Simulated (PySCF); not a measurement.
Gas-phase reaction: WO3 + WOCl4 ⇌ 2 WO2Cl2

Method: PySCF energies (xtb for GFN2) plus ideal-gas RRHO corrections (1 bar). † marks an energy on the PBE0/def2-TZVP geometry and frequencies; other levels use their own. MP2 and CCSD(T) freeze the core. All species are closed-shell singlets. W: scalar-relativistic def2 core potential, no spin-orbit coupling. MP2 isn't extrapolated to the basis-set limit; its ΔH°(298 K) is -366.8 kJ in def2-SVP and -361.2 kJ in def2-TZVPP. CCSD(T) isn't extrapolated to the basis-set limit. The harmonic model lacks anharmonicity and excited electronic states, which grow with temperature; levels with a mode under 35 cm⁻¹ are left out. Soft modes under 120 cm⁻¹ make the harmonic entropy rough for WOCl4, WO2Cl2. Warning, large T1 diagnostic: WO2Cl2, WO3, WOCl4 (CCSD(T)/def2-SVP†).

```
level               ΔE electronic, kJ  ΔH°(298 K), kJ  ΔS°(298 K), J/K  ΔG°(1600 K), kJ
------------------  -----------------  --------------  ---------------  ---------------
BLYP/def2-TZVP†                  -334            -333               11             -349
CCSD(T)/def2-SVP†                -362            -361               11             -376
GFN2-xTB                         -225            -221               -7             -205
HF/def2-TZVP†                    -410            -409               11             -424
M06-2X/def2-TZVP†                -368            -367               11             -383
MP2/def2-SVP†                    -368            -367               11             -382
PBE/def2-SVP                     -313            -312               13             -332
PBE0/def2-QZVP†                  -348            -347               11             -363
PBE0/def2-SVP†                   -338            -337               11             -353
ωB97M-V/def2-TZVP†               -361            -360               11             -375
ωB97X-V/def2-TZVP†               -369            -368               11             -383
```
ΔH° is lowest at HF/def2-TZVP† and highest at GFN2-xTB. No reference value is set beside these.
